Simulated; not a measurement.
# TiPbS3 (built on the sites of a database entry of ZrPbO3): from the cell to its phonons

Task: relax TiPbS3 (built on the sites of a database entry of ZrPbO3), then find its harmonic phonons.

Method: DFT PBEsol, scalar-relativistic, plane waves, norm-conserving pseudopotentials.

The structure was built from a prototype and need not be the compound's stable phase.

## 1. Starting point

The structure is orthorhombic, space group Amm2 (No. 38). The conventional cell has a = 4.285 Å, b = 6.106 Å, c = 6.113 Å, α = 90.00°, β = 90.00°, γ = 90.00°. Nearest to Ti lie 6 S at 2.13 to 2.19 Å. Pb has 12 S at 2.93 to 3.18 Å nearest. S has 2 Ti at 2.13 to 2.19 Å and 4 Pb at 2.99 to 3.10 Å nearest. S has 2 Ti at 2.14 Å and 4 Pb at 2.93 to 3.18 Å nearest. Farther neighbours and most contacts between anions are not listed.

As a file:

```cif
data_structure
_symmetry_space_group_name_H-M 'Amm2'
_symmetry_Int_Tables_number 38
_cell_length_a 4.2853
_cell_length_b 6.1056
_cell_length_c 6.1128
_cell_angle_alpha 90.000
_cell_angle_beta 90.000
_cell_angle_gamma 90.000
_cell_volume 159.94
loop_
_atom_site_label
_atom_site_type_symbol
_atom_site_symmetry_multiplicity
_atom_site_Wyckoff_symbol
_atom_site_fract_x
_atom_site_fract_y
_atom_site_fract_z
_atom_site_occupancy
Ti1 Ti 2 b 0.50000 0.50000 0.03100 1
Pb1 Pb 2 a 0.00000 0.00000 0.00000 1
S1 S 4 e 0.50000 0.74000 0.77800 1
S2 S 2 a 0.00000 0.50000 0.02000 1
```

## 2. Rough relaxation

The start is far from rest, so a relaxation with loose tolerances brings it close first.

The input, input.yaml:

```yaml
crystal:
  lattice:
    - [4.28531, 0.0, 0.0]
    - [0.0, 3.05279, 3.05642]
    - [0.0, -3.05279, 3.05642]
  atoms:
    - { symbol: Ti, position: [0.5, 0.531, 0.531] }
    - { symbol: Pb, position: [0.0, 0.0, 0.0] }
    - { symbol: S, position: [0.5, 0.518, 0.038] }
    - { symbol: S, position: [0.5, 0.038, 0.518] }
    - { symbol: S, position: [0.0, 0.52, 0.52] }
kpoints:
  mp_grid: { grid: [6, 6, 6] }
hamiltonian:
  xc: pbesol
  pseudopotentials: { kind: nc }
scf:
  occupations: { method: gaussian, width: 0.1 }
output:
  forces: true
  stress: true
  eigenvalues: true
relax:
  adjacent_minimum: "off"
  f_tol: 0.05
  max_steps: 80
  cell: { stress_tol: 0.5 }
```

Launch:

```bash
dft run input.yaml --threads 8 --pin off --max-ram 14336MiB --backend cpu --events-out ev --progress --plain --runs-dir out
```

Numbers of over 12 decimals in the logs are rounded to 6 here.

What it wrote:

```text
The last accepted step is kept in <dir> (removed where the run ends without a failure and the disk answers)
Engine: dft, aarch64-unknown-linux-gnu
Pseudopotentials: kind: nc
Pseudopotential: Ti, nc, valence charge 12, recommended cutoff 1142.878222 eV (normal), Ti.nc.paw (PseudoDojo's, or run here from an input of PseudoDojo's: the run reads no file of this project's for it)
[...]
cell:  # Å, volume = 109.8096 Å³
    - [4.697015, 0.0, 0.0]
    - [0.0, 3.322631, 3.518085]
    - [0.0, -3.322631, 3.518085]
  atoms:
    - { symbol: Ti, position: [0.5, 0.500080, 0.500080] }
    - { symbol: Pb, position: [0, -0.051695, -0.051695] }
    - { symbol: S, position: [0.5, 0.559136, 0.036410] }
    - { symbol: S, position: [0.5, 0.036410, 0.559136] }
    - { symbol: S, position: [0, 0.563070, 0.563070] }
[key lines of the parts left out:]
SCF converged after 4 iterations
Free energy (F): -4416.070173 eV
Fermi energy:    8.240632 eV
P = ⅓ Tr σ = -0.0935 GPa (-0.935 kbar)
```

The job ended after 1.7 min (8 threads of Arm Neoverse V2, shared host; peak memory 1.2 GiB; 12 min of CPU time).

The steps of the relaxation:

```
step  energy less that of the first step (eV)  largest force component (eV/Å)  pressure (GPa)  volume (Å³)
   1                                   0.0000                          1.6221           39.07        79.97
   2                                  -1.9130                          0.3399           13.84        91.85
   3                                  -2.3683                          0.2937            3.68       100.09
   4                                  -2.5042                          0.3834            0.58       104.52
   5                                  -2.5499                          0.4218            1.31       106.52
   6                                  -2.5721                          0.1662            0.11       107.13
   7                                  -2.5749                          0.1773            0.07       107.49
   8                                  -2.5812                          0.1768            0.04       107.69
   9                                  -2.5887                          0.2276           -0.08       108.18
  10                                  -2.5962                          0.1566           -0.01       108.25
  11                                  -2.6090                          0.0961            0.17       108.73
  12                                  -2.5887                          0.7131            0.30       109.48
  13                                  -2.6171                          0.0702           -0.17       109.05
  14                                  -2.6190                          0.0757           -0.27       109.46
  15                                  -2.6216                          0.0255            0.15       108.95
 16*                                  -2.6355                          0.0262            0.38       108.95
  17                                  -2.6366                          0.0148           -0.09       109.81
 18*                                  -2.6367                          0.0149           -0.09       109.81
```

Relaxation steps marked * repeat the geometry before them on a plane-wave basis chosen anew for their cell, so energy and pressure can jump there. Relaxation step 12 was tried and not accepted.

Forces are held to the 4 operations that the run works with; a distortion that breaks them can't arise in this run.

```
     cell as run  before  after   change
           a (Å)   4.285  4.697   +9.6 %
           b (Å)   4.320  4.839  +12.0 %
           c (Å)   4.320  4.839  +12.0 %
           α (°)   89.93  86.73   -3.6 %
volume (Å³/atom)   15.99  21.96  +37.3 %
```

The atoms that moved most (Å, as changes of fractional coordinates times the final cell):

```
atom     dx      dy      dz  length
 Pb2  0.000   0.000  -0.364   0.364
  S5  0.000   0.000   0.303   0.303
 Ti1  0.000   0.000  -0.218   0.218
  S3  0.000   0.142   0.139   0.199
  S4  0.000  -0.142   0.139   0.199
```

The relaxed structure:

```xyz
5
Lattice="4.6970 0.0000 0.0000 0.0000 3.3226 3.5181 0.0000 -3.3226 3.5181" Properties=species:S:1:pos:R:3 pbc="T T T"
Ti    2.3485    0.0000    3.5186
Pb    0.0000    0.0000   -0.3637
S     2.3485    1.7368    2.0952
S     2.3485   -1.7368    2.0952
S     0.0000    0.0000    3.9619
```

This step gave:

| Property | Result |
| --- | --- |
| pressure | -0.09352 GPa |
| volume per atom | 21.96 Å³ |
| gap on the k-mesh | 0.1778 eV |
| direct gap on mesh | 1.002 eV |

In this step the volume went from 15.99 to 21.96 Å³/atom.

## 3. Relaxation

The cell and atoms are relaxed, since residual forces and stress would shift the frequencies.

The input, input.yaml:

```yaml
crystal:
  lattice:
    - [4.6970153063, 0.0, 0.0]
    - [0.0, 3.322631, 3.5180852167]
    - [0.0, -3.322631, 3.5180852167]
  atoms:
    - { symbol: Ti, position: [0.5, 0.5000797858, 0.5000797858] }
    - { symbol: Pb, position: [0.0, -0.051695244, -0.051695244] }
    - { symbol: S, position: [0.5, 0.5591355841, 0.0364102799] }
    - { symbol: S, position: [0.5, 0.0364102799, 0.5591355841] }
    - { symbol: S, position: [0.0, 0.5630695942, 0.5630695942] }
kpoints:
  mp_grid: { grid: [6, 6, 6] }
hamiltonian:
  xc: pbesol
  pseudopotentials: { kind: nc }
scf:
  occupations: { method: gaussian, width: 0.01 }
output:
  forces: true
  stress: true
  eigenvalues: true
  write_density: true
  write_potential: true
  elf: true
  volumetric_format: npy
relax:
  adjacent_minimum: "off"
  f_tol: 0.005
  max_steps: 80
  cell: { stress_tol: 0.05 }
```

What it wrote:

```text
[...]
Crystal: 5 atoms, lattice volume = 109.810 Å³
Basis set: ecut = 1142.878222 eV, 9641 PW (Γ), exchange–correlation on 108×108×108 points (8 copies of the dense FFT grid, shifted against one another)
Bands: 27, of which v1, the nominal top of the filled ones, is band 22 counted from 1 (21 counted from 0)
Symmetry: 4 space group operations
[...]
k-points: 52 of 216 (time reversal used)
[...]
SCF iter   1: F=—  HF=-4419.294220 eV  |F-HF|=—  |Δ(HF+E_count)|=         —  Δρ=1.07e-1  dr2=2.96e1  ethr=3.10e-3  ⟨swp⟩=9.0  Hψ=7347  notcnv=0
[...]
SCF iter  12: F=-4416.070092 eV  HF=-4416.070092 eV  |F-HF|=3.19e-8  |Δ(HF+E_count)|=   4.84e-8  Δρ=8.88e-6  dr2=5.63e-8  ethr=2.27e-10  ⟨swp⟩=17.7  Hψ=13758  notcnv=0
SCF 1 converged in 12 iterations: F = -4416.070092 eV  dr2 = 5.63e-8
relax step   1: F+E_penalty+E_count = -4416.07009199 eV  Δ(F+E_penalty+E_count) = +0.000e0 eV  max|allowed force component| = 1.846e-2 eV/Å  Δτ_max = 0.0000 Å  P = -0.092 GPa  Ω = 109.810 Å³  (12 SCF iters, dr2 threshold 1.00e-7 eV, accepted)
Crystal: 5 atoms, lattice volume = 109.696 Å³
Basis set: ecut = 1142.878222 eV, 9609 PW (Γ), exchange–correlation on 108×108×108 points (8 copies of the dense FFT grid, shifted against one another)
[...]
SCF iter   5: F=-4416.070225 eV  HF=-4416.070225 eV  |F-HF|=2.93e-9  |Δ(HF+E_count)|=   3.85e-8  Δρ=4.17e-6  dr2=2.41e-8  ethr=1.65e-10  ⟨swp⟩=8.1  Hψ=10951  notcnv=0
SCF 2 converged in 5 iterations: F = -4416.070225 eV  dr2 = 2.41e-8
relax step   2: F+E_penalty+E_count = -4416.07022541 eV  Δ(F+E_penalty+E_count) = -1.334e-4 eV  max|allowed force component| = 1.765e-2 eV/Å  Δτ_max = 0.0031 Å  P = +0.035 GPa  Ω = 109.696 Å³  energy of the carried Pulay correction = +3.752e-6 eV  (5 SCF iters, dr2 threshold 7.24e-8 eV, accepted)
Crystal: 5 atoms, lattice volume = 109.783 Å³
Basis set: ecut = 1142.878222 eV, 9617 PW (Γ), exchange–correlation on 108×108×108 points (8 copies of the dense FFT grid, shifted against one another)
[...]
SCF iter   5: F=-4416.070301 eV  HF=-4416.070301 eV  |F-HF|=2.40e-10  |Δ(HF+E_count)|=   5.86e-8  Δρ=4.08e-6  dr2=1.50e-8  ethr=4.43e-11  ⟨swp⟩=8.4  Hψ=11132  notcnv=0
SCF 3 converged in 5 iterations: F = -4416.070301 eV  dr2 = 1.50e-8
relax step   3: F+E_penalty+E_count = -4416.07030125 eV  Δ(F+E_penalty+E_count) = -7.583e-5 eV  max|allowed force component| = 4.450e-3 eV/Å  Δτ_max = 0.0023 Å  P = +0.034 GPa  Ω = 109.783 Å³  energy of the carried Pulay correction = +8.894e-7 eV  (5 SCF iters, dr2 threshold 1.95e-8 eV, accepted)
[...]
relax step   4: F+E_penalty+E_count = -4416.07033862 eV  Δ(F+E_penalty+E_count) = -3.737e-5 eV  max|allowed force component| = 4.312e-3 eV/Å  Δτ_max = 0.0020 Å  P = -0.008 GPa  Ω = 109.867 Å³  energy of the carried Pulay correction = -1.911e-6 eV  (7 SCF iters, dr2 threshold 7.52e-9 eV, accepted)
[...]
SCF iter   6: F=-4416.070340 eV  HF=-4416.070340 eV  |F-HF|=1.82e-12  |Δ(HF+E_count)|=  7.28e-12  Δρ=7.58e-8  dr2=7.40e-12  ethr=1.00e-12  ⟨swp⟩=5.1  Hψ=6926  notcnv=0
SCF 5 converged in 6 iterations: F = -4416.070340 eV  dr2 = 7.40e-12
relax step   5: F+E_penalty+E_count = -4416.07034038 eV  Δ(F+E_penalty+E_count) = -1.756e-6 eV  max|allowed force component| = 4.363e-3 eV/Å  Δτ_max = 0.0000 Å  P = -0.008 GPa  Ω = 109.867 Å³  stress off target by 1.59e-2 GPa  SCF on the basis re-selected at this cell (its energy is not comparable with the rows above)  (6 SCF iters)
[...]
SCF converged after 6 iterations
Free energy (F): -4416.070340 eV
[...]
Internal energy: -4416.070340 eV  (E = F + TS)
E sigma→0 (E₀):  -4416.070340 eV
Fermi energy:    8.227097 eV
[...]
--- Forces (eV/Å), atoms counted from 1 ---
  atom   1  Ti     0.00000000     0.00000000    -0.00436263
  atom   2  Pb     0.00000000     0.00000000     0.00137753
  atom   3  S      0.00000000     0.00029010    -0.00034579
  atom   4  S      0.00000000    -0.00029010    -0.00034579
  atom   5  S      0.00000000     0.00000000     0.00367611
  max |Σ_I F_I| component: 5.83e-7 eV/Å
--- Stress (GPa, compression-positive) ---
       -0.015897       0.000000       0.000000
        0.000000      -0.004182       0.000000
        0.000000       0.000000      -0.002807
  P = ⅓ Tr σ = -0.0076 GPa (-0.076 kbar)
--- Band table (eV; the first three rows and the last of 52) ---
  k-point 0: bands = [... 18 lower, 6.4918, 6.5739, 6.7584, 7.1985, 8.3242, 8.9233, 8.9322, 9.9085, ... 1 higher]
  k-point 1: bands = [... 18 lower, 6.2837, 6.5034, 6.7148, 7.0892, 8.4862, 8.9308, 9.1185, 9.9023, ... 1 higher]
  k-point 2: bands = [... 18 lower, 6.0184, 6.5397, 6.5880, 7.0911, 8.6224, 9.3143, 9.5348, 9.7464, ... 1 higher]
  k-point 51: bands = [... 18 lower, 4.7066, 7.8881, 8.0914, 8.1300, 9.2021, 9.2707, 9.4536, 12.3209, ... 1 higher]
--- Relaxed structure (4 steps of the walk, 4 accepted, 1 SCFs on fresh bases) ---
[...]
cell:  # Å, volume = 109.8674 Å³
    - [4.688459, 0.0, 0.0]
    - [0.0, 3.320411, 3.528717]
    - [0.0, -3.320411, 3.528717]
  atoms:
    - { symbol: Ti, position: [0.5, 0.499688, 0.499688] }
    - { symbol: Pb, position: [0, -0.052389, -0.052389] }
    - { symbol: S, position: [0.5, 0.559361, 0.036784] }
    - { symbol: S, position: [0.5, 0.036784, 0.559361] }
    - { symbol: S, position: [0, 0.563556, 0.563556] }
```

It took 43 s on 8 threads; peak memory 1.2 GiB.

The steps of the relaxation:

```
step  energy less that of the first step (eV)  largest force component (eV/Å)  pressure (GPa)  volume (Å³)
   1                                   0.0000                          0.0185           -0.09       109.81
   2                                  -0.0001                          0.0177            0.04       109.70
   3                                  -0.0002                          0.0044            0.03       109.78
   4                                  -0.0002                          0.0043           -0.01       109.87
  5*                                  -0.0002                          0.0044           -0.01       109.87
```

Relaxation steps marked * repeat the geometry before them on a plane-wave basis chosen anew for their cell, so energy and pressure can jump there.

The run keeps the 4 symmetry operations that it works with, so distortions that break them were not tested.

```
conventional cell, symmetrised  before  after  change
                         a (Å)   4.697  4.688  -0.2 %
                         b (Å)   6.645  6.641  -0.1 %
                         c (Å)   7.036  7.057  +0.3 %
              volume (Å³/atom)   21.96  21.97  +0.1 %
```

Final coordinates:

```cif
data_structure
_symmetry_space_group_name_H-M 'P 1'
_symmetry_Int_Tables_number 1
_cell_length_a 4.6885
_cell_length_b 4.8453
_cell_length_c 4.8453
_cell_angle_alpha 86.516
_cell_angle_beta 90.000
_cell_angle_gamma 90.000
_cell_volume 109.87
loop_
_atom_site_label
_atom_site_type_symbol
_atom_site_fract_x
_atom_site_fract_y
_atom_site_fract_z
_atom_site_occupancy
Ti1 Ti 0.50000 0.49969 0.49969 1
Pb2 Pb 0.00000 0.94761 0.94761 1
S3 S 0.50000 0.55936 0.03678 1
S4 S 0.50000 0.03678 0.55936 1
S5 S 0.00000 0.56356 0.56356 1
```

This step gave:

```
pressure           : -0.007629 GPa
gap on the k-mesh  : 0.1943 eV
volume per atom    : 21.97 Å³
direct gap on mesh : 0.9996 eV
```

ELF in the bc plane of the cell as run, not the conventional one, at fractional x = 0.500, with atoms of Ti and S within 0.2 Å of it. It is the smooth field of the valence electrons, not physical close to the nuclei.

Ten even steps from '_' (0.02) to '@' (0.87), each cell a mean:
```
______..++@@@@##**%%@@**::__
----::..::##@@@@@@@@##--..::
%%##**--..--++####**--..--**
@@@@%%**::__..::::::..--##@@
**##@@%%::::++**--__::**@@%%
__..##%%--**@@%%%%--::##@@**
..::%%%%--%%++::%%**::##@@##
##%%@@%%::####++@@++..++@@@@
@@@@@@**..::##%%**::__--##@@
####**--....::----::::..::++
::::....--**%%%%%%%%**--....
______..**@@@@%%##@@%%**::__
______::##@@%%::..##@@##--__
______::##@@##..__**@@%%--__
```
Columns run along b (4.8 Å), rows up along c (4.8 Å). Atoms in or near the plane, at fractional coordinates: Ti at (0.50, 0.50), S at (0.56, 0.04), S at (0.04, 0.56).

Electrostatic potential energy in the bc plane of the cell as run, not the conventional one, at fractional x = 0.500, with atoms of Ti and S within 0.2 Å of it. With pseudopotentials it is smooth inside the atoms' cores, unlike the true potential.

Ten even steps from '0' (-114 eV) to '9' (13 eV), each cell a mean:
```
99999975468999
99999998889999
99999999999999
88999999999998
45899877899986
01688732589984
12688500279985
56898610379997
88999865789999
99999988899999
99999998899999
99999986689999
99999862158999
99999851048999
```
Columns run along b (4.8 Å; values clipped at the 3rd and 97th percentile), rows up along c (4.8 Å). Atoms in or near the plane, at fractional coordinates: Ti at (0.50, 0.50), S at (0.56, 0.04), S at (0.04, 0.56).

Valence density in the bc plane of the cell as run, not the conventional one, at fractional x = 0.500, with atoms of Ti and S within 0.2 Å of it. It is the smooth field of the valence electrons, not physical close to the nuclei.

Ten steps, logarithmic in the rise over the least value, from '0' (0.0 e/Å³) to '9' (7.0 e/Å³), each cell a mean:
```
00012455554310
11111345553211
33211234432223
55432233322234
55543466422355
34654799843455
45655899963455
55544799963345
44433578742234
22222345432112
11112345543111
00012456654210
00012455455310
00012454355310
```
Columns run along b (4.8 Å), rows up along c (4.8 Å). Atoms in or near the plane, at fractional coordinates: Ti at (0.50, 0.50), S at (0.56, 0.04), S at (0.04, 0.56).

In this step the volume went from 21.96 to 21.97 Å³/atom.

## 4. Tight relaxation

Phonons need a cell at rest on their own settings, so the relaxation is repeated with tight tolerances on forces and stress, using the mesh and the filling of the phonon run that follows.

The input, input.yaml:

```yaml
crystal:
  lattice:
    - [4.6884586789, 0.0, 0.0]
    - [0.0, 3.3204110826, 3.5287165694]
    - [0.0, -3.3204110826, 3.5287165694]
  atoms:
    - { symbol: Ti, position: [0.5, 0.4996876661, 0.4996876661] }
    - { symbol: Pb, position: [0.0, -0.0523885331, -0.0523885331] }
    - { symbol: S, position: [0.5, 0.5593608778, 0.0367836145] }
    - { symbol: S, position: [0.5, 0.0367836145, 0.5593608778] }
    - { symbol: S, position: [0.0, 0.5635563747, 0.5635563747] }
kpoints:
  mp_grid: { grid: [8, 6, 6] }
hamiltonian:
  xc: pbesol
  pseudopotentials: { kind: nc }
scf:
  occupations: { method: gaussian, width: 0.01 }
output:
  forces: true
  stress: true
  eigenvalues: true
relax:
  adjacent_minimum: "off"
  f_tol: 0.001
  max_steps: 60
  cell: { stress_tol: 0.01 }
```

What it wrote:

```text
[...]
Crystal: 5 atoms, lattice volume = 109.867 Å³
Basis set: ecut = 1142.878222 eV, 9633 PW (Γ), exchange–correlation on 108×108×108 points (8 copies of the dense FFT grid, shifted against one another)
Bands: 27, of which v1, the nominal top of the filled ones, is band 22 counted from 1 (21 counted from 0)
Symmetry: 4 space group operations
[...]
cell:  # Å, volume = 109.8373 Å³
    - [4.685640, 1.510229917088195e-19, 0]
    - [1.069559208560449e-19, 3.320481, 3.529799]
    - [-1.0695592085609052e-19, -3.320481, 3.529799]
  atoms:
    - { symbol: Ti, position: [0.5, 0.499333, 0.499333] }
    - { symbol: Pb, position: [0, -0.052067, -0.052067] }
    - { symbol: S, position: [0.5, 0.559102, 0.036617] }
    - { symbol: S, position: [0.5, 0.036617, 0.559102] }
    - { symbol: S, position: [0, 0.564015, 0.564015] }
[key lines of the parts left out:]
SCF converged after 7 iterations
Free energy (F): -4416.070591 eV
Fermi energy:    8.234246 eV
P = ⅓ Tr σ = 0.0017 GPa (0.017 kbar)
```

Wall time 58 s (8 threads); peak memory 1.3 GiB; 6.9 min of CPU time.

Little changed from the start: no atom moved by 0.005 Å and no cell edge by 0.1 %.

This step gave:

```
pressure           : 0.001719 GPa
gap on the k-mesh  : 0.1958 eV
direct gap on mesh : 0.9957 eV
```

The largest force component left is 0.32 meV/Å and the pressure is 0.002 GPa, within the tolerances set. The cell now holds 21.97 Å³/atom.

(Continued in part 2 of 3.)

[Logs are printed without paths, hosts, clocks, repeated set-up lines and the standing remarks that a program may print on its own settings, such as how far it seeks lower states.]

[Hosts, paths, dates, database ids (printed as entryN), source tags and the programs' standing remarks are cut or masked in the printed files.]
